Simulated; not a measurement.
## TeMoO (2H monolayer (Janus)): G0W0 under other settings

Aim: change settings of a G0W0 run on TeMoO (2H monolayer (Janus)) and see what moves.

Program: an electronic-structure code. Level of theory: G0W0 on PBEsol, plane waves, PAW; PAW set soft_1. Results are calculated unless marked as measured.

## Step 1: Starting point

The cell holds 3 atoms: 1 Mo, 1 O and 1 Te. Cell: a = 3.151 Å, b = 3.151 Å, c = 29.200 Å, α = 90.0°, β = 90.0°, γ = 120.0°. Vacuum lies along c.

Coordinates:

```cif
data_structure
_symmetry_space_group_name_H-M 'P 1'
_symmetry_Int_Tables_number 1
_cell_length_a 3.1505
_cell_length_b 3.1505
_cell_length_c 29.2000
_cell_angle_alpha 90.000
_cell_angle_beta 90.000
_cell_angle_gamma 120.000
_cell_volume 251.01
loop_
_atom_site_label
_atom_site_type_symbol
_atom_site_fract_x
_atom_site_fract_y
_atom_site_fract_z
_atom_site_occupancy
Mo1 Mo 0.33333 0.66667 0.51583 1
O2 O 0.66667 0.33333 0.55134 1
Te3 Te 0.66667 0.33333 0.44866 1
```

The structure was relaxed with PBEsol. The runs that relaxed it are not among those shown. Spin-orbit coupling is left out unless a step names it. The Coulomb interaction is cut off across the vacuum.

## Step 2: The base run: 6×6×1 mesh, 226 empty bands, screening to 54 eV, PAW set soft_1 files

Now the one-shot GW correction: screening in the RPA, then the self-energy of the levels asked for. This step takes PAW set soft_1 files.

Contents of input.yaml:

```yaml
crystal:
  lattice:
    - [3.150544193, 0.0, 0.0]
    - [-1.5752720965, 2.7284513069, 0.0]
    - [0.0, 0.0, 29.2]
  atoms:
    - { symbol: Mo, position: [0.3333333333, 0.6666666667, 0.515828561] }
    - { symbol: O, position: [0.6666666667, 0.3333333333, 0.551341808] }
    - { symbol: Te, position: [0.6666666667, 0.3333333333, 0.448658192] }
  periodic: [true, true, false]
kpoints:
  mp_grid: { grid: [6, 6, 1] }
hamiltonian:
  xc: pbesol
  pseudopotentials: { kind: paw, paw: { folder: soft_1 }, xc_functional: pbe }
scf:
  occupations: { method: fixed }
gw:
  n_empty_bands: 226
  ecut_chi: 54.0
  qp_bands: [v2, c2]
  qp_kpoints: band_edges
  screening: { model: contour_deformation }
```

The run is started by

```sh
$ dft run input.yaml --threads 8 --pin off --max-ram 17510MiB --backend cpu --events-out ev --progress --plain --runs-dir out
```

Numbers of over 12 decimals in the logs are rounded to 6 here.

Output:

```text
Engine: dft, aarch64-unknown-linux-gnu
Pseudopotentials: kind: paw
Pseudopotential: Mo, paw, valence charge 14, recommended cutoff 420 eV (normal), soft_1/Mo.paw
Pseudopotential: O, paw, valence charge 6, recommended cutoff 420 eV (normal), soft_1/O.paw
Pseudopotential: Te, paw, valence charge 16, recommended cutoff 420 eV (normal), soft_1/Te.paw
Functional definition: PBEsol
  exchange = pbesol_x
  correlation = pbesol_c
Crystal: 3 atoms, lattice volume = 251.006 Å³
Basis set: ecut = 420 eV, 4837 PW (Γ)
Bands: 22, of which v1, the nominal top of the filled ones, is band 18 counted from 1 (17 counted from 0)
Symmetry: 6 space group operations
Space group: P3m1 (ITA 156), of the structure as read, at distance tolerance 6.3e-5 Å
k-points: 7 of 36 (time reversal used)
Non-local potential: Mo, projectors of the file, l = 0: 3, l = 1: 2, l = 2: 2, l = 3: 1
Non-local potential: O, projectors of the file, l = 0: 2, l = 1: 2, l = 2: 1
Non-local potential: Te, projectors of the file, l = 0: 2, l = 1: 2, l = 2: 2, l = 3: 1
PAW form: soft (Blöchl's): semilocal exchange-correlation on the pseudo side does not see the compensation charge
PAW frozen core: Mo, regenerated for the run's functional, and the local potential with it (the file was generated under x = pbe(κ = 0.804, μ = 0.219515), c = pbe(β = 0.066725))
PAW frozen core: O, regenerated for the run's functional, and the local potential with it (the file was generated under x = pbe(κ = 0.804, μ = 0.219515), c = pbe(β = 0.066725))
PAW frozen core: Te, regenerated for the run's functional, and the local potential with it (the file was generated under x = pbe(κ = 0.804, μ = 0.219515), c = pbe(β = 0.066725))
PAW one-centre angular grid: Mo, 590 points (default); XC on 64 Gauss nodes
PAW one-centre angular grid: O, 110 points (default); XC on 64 Gauss nodes
PAW one-centre angular grid: Te, 590 points (default); XC on 64 Gauss nodes
Initial density: superposition of atomic densities (neutral atoms: chi_scale 0, normalization atom)
Initial wavefunctions: pseudopotential atomic-orbital guess
Functional: x = pbesol(κ = 0.804, μ = 0.123457), c = pbesol(β = 0.046)
SCF iter   1: F=—  HF=-12362.638356 eV  |F-HF|=—  |Δ(HF+E_count)|=         —  Δρ=6.06e-2  dr2=1.27e1  ethr=3.10e-3  ⟨swp⟩=7.7  Hψ=910  notcnv=0  defer=14
preconditioner: auto → Resta (q_TF=auto, 1.974 Å⁻¹)  ε∞=2.3  [insulator: Δε(μ)=1.641 eV  Ē_g=8.313 eV  n_scr=18 (ndim 8)  ℏωp=9.4 eV  f_vac=0.764  ε∞_Penn≈2.3  vacuum switching on, ρ_ref=5.0e-3 e/Å³]
SCF iter   2: F=—  HF=-12361.560484 eV  |F-HF|=—  |Δ(HF+E_count)|=    1.08e0  Δρ=7.17e-2  dr2=2.12e1  ethr=3.10e-3  ⟨swp⟩=5.7  Hψ=545  notcnv=0  defer=14
[...]
SCF 1 converged in 11 iterations: F = -12359.726424 eV  dr2 = 6.54e-8
[...]
NSCF: frozen V_eff on 7 k-points
G₀W₀ screening: q 1/7
[... further progress lines ...]
SCF converged after 11 iterations
Free energy (F): -12359.726424 eV
Harris-Foulkes:  -12359.726424 eV  (|F-HF|=2.79e-8)
Internal energy: -12359.726424 eV  (E = F + TS)
E sigma→0 (E₀):  -12359.726424 eV
Fermi energy:    -4.670941 eV
--- Per-component energies (eV) ---
  E_band       = -1006.651875
  E_kinetic    = 762.872186
  E_local      = -82014.284523  (includes V_loc(G=0)·N_el)
  E_nonlocal   = 271.740510
  E_hartree    = 40492.461569
  E_xc         = -367.589398
  E_vxc        = -411.996062  (∫ρ·V_xc dr)
  E_paw        = -7904.455881  (= ΣΔE_a)
  E_vpaw       = -599.871364  (= ΣTr[D̂ρ^β])
  E_aug_tail   = 0.000905  (compensation charges beyond the density's cutoff)
  E_ewald      = 36398.908809
  E_core_change = 0.619399  (= ΣΔE_core)
  E_smearing   = -0.000000  (= −TS)
  E_closure    = 0.000000  (closes the sum)
  Σ components = -12359.726424   (vs F -12359.726424, Δ=0.00e0)
--- Band table (eV; the first three rows and the last of 7) ---
  k-point 0: bands = [... 14 lower, -9.1585, -6.0699, -6.0699, -4.6709, -2.8090 (-2.8090°), -2.8090 (-2.8090°), -2.1088, -0.9436]
  k-point 1: bands = [... 14 lower, -8.7348, -7.0299, -6.2962, -5.1265, -3.2012, -2.6663 (-2.6663°), -2.5191, -1.5448]
  k-point 2: bands = [... 14 lower, -9.4422, -8.0638, -6.3258, -5.9695, -4.2133, -3.1099, -2.3279, -1.3731]
  k-point 6: bands = [... 14 lower, -9.5400, -9.1127, -7.5352, -6.1675, -4.4204, -3.4251, -2.0817, -1.6223]
  ° read free of the cell's end (the report's vacuum.weakly_bound_levels)
--- G₀W₀: contour deformation, 8 samples at zero and on the imaginary axis and 2 off it, 36 q-points, 226 empty bands' worth ---
  eigenvalues of the whole cell's RPA ε∞ on this k-mesh (on a slab, of 1 + 4πα/V) = 1.1624, 4.9827, 4.9827; static W/v taken at q = 0 is 0.422149
  gw.qp_kpoints: band_edges: 7 of 7 stored k-points solved, in 1 pass; an edge of the gap read off the rows below is read off those points alone
    ik  band        ε_KS         Σx   Σc(E_QP)       V_xc       Z   E_QP_lin       E_QP  E_QP is
     0    17     -6.0699   -20.7573     1.1197   -20.0258  0.6905    -5.6869    -5.6817  root
     0    18     -4.6709   -20.6696     1.3175   -19.6122  0.6847    -4.4117    -4.4108  root
     0    19     -2.8090   -16.5908    -4.0322   -21.5466  0.6799    -1.8370    -1.8854  root
     0    20     -2.8090   -16.5908    -4.0322   -21.5466  0.6799    -1.8370    -1.8854  root
     1    17     -6.2962   -20.1575     1.1149   -19.3875  0.6955    -5.9551    -5.9513  root
     1    18     -5.1265   -21.3323     1.6035   -20.0236  0.6843    -4.8342    -4.8318  root
     1    19     -3.2012   -14.0417    -3.7080   -18.5790  0.7104    -2.3470    -2.3719  root
     1    20     -2.6663   -16.5457    -3.9731   -21.4224  0.6780    -1.7183    -1.7627  root
[...]
6    17     -7.5352   -21.0433     2.9369   -18.1617  0.6886    -7.4802    -7.4799  root
     6    18     -6.1675   -18.7709     0.9058   -18.1630  0.6894    -5.8734    -5.8695  root
     6    19     -4.4204   -15.4509    -3.8353   -20.1507  0.6812    -3.5216    -3.5559  root
     6    20     -3.4251   -15.1320    -3.6360   -19.6147  0.6963    -2.5479    -2.5784  root
```

Run time: 42 s. Hardware: 8 threads of Arm Neoverse V1, shared host; peak memory 2.7 GiB.

Reading the cycles: dr2 is the Hartree energy of the density residual (eV), the measure of convergence; HF is the Harris–Foulkes estimate of the energy, which meets the free energy F at convergence.

Numbers from this step:

- bands summed: 244
- plane waves in the screening matrix: 197
- q-points in the mesh: 36
- G0W0 gap on the mesh: 0.8549 eV
- k of the valence top: 0, 0, 0
- k of the conduction bottom: 0.3333, 0.3333, 0
- starting gap on the mesh: 0.2505 eV
- Z at the valence top: 0.6847
- Z at the conduction bottom: 0.6812
- least direct G0W0 gap on the computed points: 2.055 eV

The gap on the mesh goes from 0.25 eV to 0.85 eV, a correction of +0.60 eV. Between the two edge states, bare exchange in place of the xc potential would open the gap by 5.76 eV, and correlation takes back 5.15 eV.

## Step 3: Variant: frequency model

Edit input.yaml of step 2 so:

```diff
@@ -22,2 +22,2 @@
   qp_kpoints: band_edges
-  screening: { model: contour_deformation }
+  screening: { model: godby_needs }
```

Output:

```text
[...]
Crystal: 3 atoms, lattice volume = 251.006 Å³
Basis set: ecut = 420 eV, 4837 PW (Γ)
Bands: 22, of which v1, the nominal top of the filled ones, is band 18 counted from 1 (17 counted from 0)
[... 1 set-up line left out ...]
[...]
k-points: 7 of 36 (time reversal used)
[...]
SCF iter   1: F=—  HF=-12362.638356 eV  |F-HF|=—  |Δ(HF+E_count)|=         —  Δρ=6.06e-2  dr2=1.27e1  ethr=3.10e-3  ⟨swp⟩=7.7  Hψ=910  notcnv=0  defer=14
[...]
SCF iter  11: F=-12359.726424 eV  HF=-12359.726424 eV  |F-HF|=2.79e-8  |Δ(HF+E_count)|=   4.34e-7  Δρ=5.07e-6  dr2=6.54e-8  ethr=2.78e-10  ⟨swp⟩=12.9  Hψ=1242  notcnv=0
SCF 1 converged in 11 iterations: F = -12359.726424 eV  dr2 = 6.54e-8
[...]
NSCF: frozen V_eff on 7 k-points
G₀W₀ screening: q 1/7
[... further progress lines ...]
SCF converged after 11 iterations
Free energy (F): -12359.726424 eV
[...]
Internal energy: -12359.726424 eV  (E = F + TS)
E sigma→0 (E₀):  -12359.726424 eV
Fermi energy:    -4.670941 eV
[...]
--- Band table (eV; the first three rows and the last of 7) ---
  k-point 0: bands = [... 14 lower, -9.1585, -6.0699, -6.0699, -4.6709, -2.8090 (-2.8090°), -2.8090 (-2.8090°), -2.1088, -0.9436]
  k-point 1: bands = [... 14 lower, -8.7348, -7.0299, -6.2962, -5.1265, -3.2012, -2.6663 (-2.6663°), -2.5191, -1.5448]
  k-point 2: bands = [... 14 lower, -9.4422, -8.0638, -6.3258, -5.9695, -4.2133, -3.1099, -2.3279, -1.3731]
  k-point 6: bands = [... 14 lower, -9.5400, -9.1127, -7.5352, -6.1675, -4.4204, -3.4251, -2.0817, -1.6223]
  ° read free of the cell's end (the report's vacuum.weakly_bound_levels)
--- G₀W₀: ω_p = 35.9130 eV, 36 q-points, 226 empty bands' worth ---
[...]
GN-PPA: 624544/1873585 pairs with Re ω̃² < 0 across q-mesh
[...]
0    17     -6.0699   -20.7573     1.0912   -20.0258  0.7769    -5.7110    -5.7102  root
     0    18     -4.6709   -20.6696     1.3452   -19.6122  0.7697    -4.3835    -4.3831  root
     0    19     -2.8090   -16.5908    -3.8434   -21.5466  0.7699    -1.6875    -1.6966  root
     0    20     -2.8090   -16.5908    -3.8434   -21.5466  0.7699    -1.6875    -1.6966  root
     1    17     -6.2962   -20.1575     1.0691   -19.3875  0.7795    -5.9976    -5.9971  root
     1    18     -5.1265   -21.3323     1.6198   -20.0236  0.7683    -4.8160    -4.8155  root
     1    19     -3.2012   -14.0417    -3.5888   -18.5790  0.7883    -2.2464    -2.2527  root
     1    20     -2.6663   -16.5457    -3.7631   -21.4224  0.7712    -1.5436    -1.5527  root
[...]
6    17     -7.5352   -21.0433     2.8941   -18.1617  0.7721    -7.5227    -7.5227  root
     6    18     -6.1675   -18.7709     0.8228   -18.1630  0.7779    -5.9528    -5.9525  root
     6    19     -4.4204   -15.4509    -3.7032   -20.1507  0.7754    -3.4170    -3.4238  root
     6    20     -3.4251   -15.1320    -3.5073   -19.6147  0.7787    -2.4430    -2.4497  root
```

Elapsed: 38 s, on 8 threads; peak memory 2.7 GiB; 4.7 min of CPU time.

The G0W0 gap on the mesh is 0.959 eV.

Against the base:

```
        setting                 base       variant
frequency model  contour deformation  plasmon pole
```

```
                                    quantity  variant   base
                    starting gap on the mesh    0.251  0.251
                        G0W0 gap on the mesh    0.959  0.855
least direct G0W0 gap on the computed points    2.206  2.055
                        Z at the valence top    0.770  0.685
                  Z at the conduction bottom    0.775  0.681
```

## Step 4: What came out

| Property | Result |
| --- | --- |
| base | 0.85 eV, 42 s |
| frequency model | 0.96 eV, 38 s |

In words: Frequency model: the gap moves by +0.10 eV. All runs here use a coarse mesh and modest cutoffs; they test settings and are not final values. The mesh in the plane is coarse for a sheet; gap and any exciton binding can still move on denser ones. The many-body steps are scalar-relativistic: spin-orbit coupling is not in them.

[Paths, hosts, dates, memory and timing lines, banners, echoed tables and standing remarks are left out of the program output.]

[Logs are printed without paths, hosts, clocks, repeated set-up lines and the standing remarks that a program may print on its own settings, such as how far it seeks lower states.]

[Runs of the session that timed out or met a known fault of the program may be left out.]

[Cells called generated may have been cut or substituted from an entry of the Crystallography Open Database or the Materials Project.]

[Hosts, paths, dates, database ids (printed as entryN), source tags and the programs' standing remarks are cut or masked in the printed files.]
